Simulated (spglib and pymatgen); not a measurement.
Total pair distribution g(r) of the ideal crystal, all pairs weighted alike, broadened by a Gaussian of σ = 0.08 Å:

```json
[
 {"r (Å)": "2.2", "g(r)": "0.00"},
 {"r (Å)": "2.3", "g(r)": "0.04"},
 {"r (Å)": "2.4", "g(r)": "0.76"},
 {"r (Å)": "2.5", "g(r)": "3.79"},
 {"r (Å)": "2.6", "g(r)": "4.41"},
 {"r (Å)": "2.7", "g(r)": "1.23"},
 {"r (Å)": "2.8", "g(r)": "0.48"},
 {"r (Å)": "2.9", "g(r)": "0.65"},
 {"r (Å)": "3.0", "g(r)": "0.21"},
 {"r (Å)": "3.1", "g(r)": "0.01"},
 {"r (Å)": "3.2", "g(r)": "0.00"},
 {"r (Å)": "3.3", "g(r)": "0.08"},
 {"r (Å)": "3.4", "g(r)": "0.78"},
 {"r (Å)": "3.5", "g(r)": "2.16"},
 {"r (Å)": "3.6", "g(r)": "2.20"},
 {"r (Å)": "3.7", "g(r)": "2.28"},
 {"r (Å)": "3.8", "g(r)": "1.85"},
 {"r (Å)": "3.9", "g(r)": "0.68"},
 {"r (Å)": "4.0", "g(r)": "0.11"},
 {"r (Å)": "4.1", "g(r)": "0.38"},
 {"r (Å)": "4.2", "g(r)": "1.03"},
 {"r (Å)": "4.3", "g(r)": "1.43"},
 {"r (Å)": "4.4", "g(r)": "1.14"},
 {"r (Å)": "4.5", "g(r)": "1.81"},
 {"r (Å)": "4.6", "g(r)": "1.97"},
 {"r (Å)": "4.7", "g(r)": "1.24"},
 {"r (Å)": "4.8", "g(r)": "0.76"},
 {"r (Å)": "4.9", "g(r)": "0.21"},
 {"r (Å)": "5.0", "g(r)": "0.22"},
 {"r (Å)": "5.1", "g(r)": "0.60"},
 {"r (Å)": "5.2", "g(r)": "0.84"},
 {"r (Å)": "5.3", "g(r)": "0.69"},
 {"r (Å)": "5.4", "g(r)": "0.34"},
 {"r (Å)": "5.5", "g(r)": "0.22"},
 {"r (Å)": "5.6", "g(r)": "0.56"},
 {"r (Å)": "5.7", "g(r)": "0.90"},
 {"r (Å)": "5.8", "g(r)": "1.03"},
 {"r (Å)": "5.9", "g(r)": "1.81"},
 {"r (Å)": "6.0", "g(r)": "1.89"}
]
```

### Question
Pick the candidate that matches the pair distribution.
(A) NiSb3, Im-3 (No. 204), a = b = c = 9.1855 Å, α = β = γ = 90.00°
(B) NiSb2, Pnnm (No. 58), a = 5.2708 Å, b = 6.2997 Å, c = 3.8138 Å, α = β = γ = 90.00°
(C) GaSb, F-43m (No. 216), a = b = c = 6.1372 Å, α = β = γ = 90.00°
(D) InSb, F-43m (No. 216), a = b = c = 6.6332 Å, α = β = γ = 90.00°

### Answer
B, NiSb2, Pnnm (No. 58), a = 5.2708 Å, b = 6.2997 Å, c = 3.8138 Å, α = β = γ = 90.00°

Other candidates: NiSb3, DFT-relaxed, Materials Project mp-1106023; InSb, DFT-relaxed, Materials Project mp-20012; GaSb, DFT-relaxed, Materials Project mp-1156.

Structure: Materials Project mp-19895, relaxed with DFT. By spglib and pymatgen, symprec 0.01 Å.
